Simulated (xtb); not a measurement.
Be(SeH)(OSiH3) (BeH4OSeSi), SMILES [SiH3][O][Be][SeH]. All values are semi-empirical tight-binding results from xtb (GFN2-xTB unless named), good for trends rather than for accurate numbers. Geometry optimised at GFN2-xTB. The structure was generated by enumeration; whether it is a known compound was not checked. The values are those of a single conformer.

For metal compounds this method's bond lengths and energies can be far off.

```yaml
orbital_gap: 4.58 eV
zero_point_energy: 23.1 kcal/mol
G − E(el) at 298.15 K (modified RRHO): 2.4 kcal/mol
```
